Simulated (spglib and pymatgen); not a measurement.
```yaml
crystal:
  lattice:
    - [9.77367, 0.00000, 0.00000]
    - [-4.88684, 8.46425, 0.00000]
    - [0.00000, 0.00000, 5.86099]
  atoms:
    - { symbol: Er, position: [0.35808, 0.13653, 0.25556] }
    - { symbol: Er, position: [0.22155, 0.35808, 0.75556] }
    - { symbol: Er, position: [0.86347, 0.22155, 0.25556] }
    - { symbol: Er, position: [0.64192, 0.86347, 0.75556] }
    - { symbol: Er, position: [0.77845, 0.64192, 0.25556] }
    - { symbol: Er, position: [0.13653, 0.77845, 0.75556] }
    - { symbol: Cu, position: [0.00000, 0.00000, 0.17273] }
    - { symbol: Cu, position: [0.00000, 0.00000, 0.67273] }
    - { symbol: Ge, position: [0.33333, 0.66667, 0.33574] }
    - { symbol: Ge, position: [0.66667, 0.33333, 0.83574] }
    - { symbol: S, position: [0.42357, 0.90385, 0.50002] }
    - { symbol: S, position: [0.51972, 0.42357, 0.00002] }
    - { symbol: S, position: [0.09615, 0.51972, 0.50002] }
    - { symbol: S, position: [0.57643, 0.09615, 0.00002] }
    - { symbol: S, position: [0.48028, 0.57643, 0.50002] }
    - { symbol: S, position: [0.90385, 0.48028, 0.00002] }
    - { symbol: S, position: [0.89604, 0.15735, 0.70375] }
    - { symbol: S, position: [0.73869, 0.89604, 0.20375] }
    - { symbol: S, position: [0.84265, 0.73869, 0.70375] }
    - { symbol: S, position: [0.10396, 0.84265, 0.20375] }
    - { symbol: S, position: [0.26131, 0.10396, 0.70375] }
    - { symbol: S, position: [0.15735, 0.26131, 0.20375] }
    - { symbol: S, position: [0.66667, 0.33333, 0.45804] }
    - { symbol: S, position: [0.33333, 0.66667, 0.95804] }
```

Task: Find the space group, the conventional cell and the occupied Wyckoff positions.

Result: Hexagonal, point group 6, Pearson symbol hP24; the primitive cell holds 24 atoms. Sites, in one of the equivalent choices of origin:

Space group P6₃ (No. 173); a = 9.774 Å, b = 9.774 Å, c = 5.861 Å, α = 90.00°, β = 90.00°, γ = 120.00°

```json
[
 {"atom": "Er", "site": "6c", "symmetry": "1", "x": "0.3581", "y": "0.1365", "z": "0.2556"},
 {"atom": "Cu", "site": "2a", "symmetry": "3..", "x": "0.0000", "y": "0.0000", "z": "0.1727"},
 {"atom": "Ge", "site": "2b", "symmetry": "3..", "x": "0.3333", "y": "0.6667", "z": "0.3357"},
 {"atom": "S", "site": "6c", "symmetry": "1", "x": "0.5764", "y": "0.0962", "z": "0.0000"},
 {"atom": "S", "site": "6c", "symmetry": "1", "x": "0.1573", "y": "0.2613", "z": "0.2037"},
 {"atom": "S", "site": "2b", "symmetry": "3..", "x": "0.6667", "y": "0.3333", "z": "0.4580"}
]
```

Structure: Materials Project mp-555081, relaxed with DFT. Analysis: spglib and pymatgen, 0.01 Å.
